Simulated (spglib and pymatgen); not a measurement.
A powder of Rb is tetragonal.

Simulated powder pattern, Mo Kα, λ = 0.71073 Å (kinematic, ideal powder, no thermal factors, no anomalous dispersion; the 18 strongest lines at most, above 1 %, up to 2θ = 45°):

```csv
2θ (°),I/Imax (%)
8.90,100
9.61,42
11.20,58
13.05,80
14.77,29
17.18,20
18.89,30
18.93,15
19.38,28
19.72,27
20.56,24
22.73,18
25.67,12
25.93,12
26.27,12
27.12,11
27.76,20
31.03,14
```

Index the lines and give the lattice centring and cell parameters.

Centring I, a = b = 4.758 Å, c = 16.977 Å, α = β = γ = 90.00°. Lines: 8.90° (101), 9.61° (004), 11.20° (103), 13.05° (112), 14.77° (105), 17.18° (200), 18.89° (116), 18.93° (107), 19.38° (211), 19.72° (204), 20.56° (213), 22.73° (215), 25.67° (217), 25.93° (208), 26.27° (224), 27.12° (1 1 10), 27.76° (312), 31.03° (316). The structure behind the pattern has space group I4₁/amd, origin choice 1 (No. 141); the lines alone need not fix it.

Structure: Materials Project mp-639736, relaxed with DFT. Analysis: spglib and pymatgen, 0.01 Å.
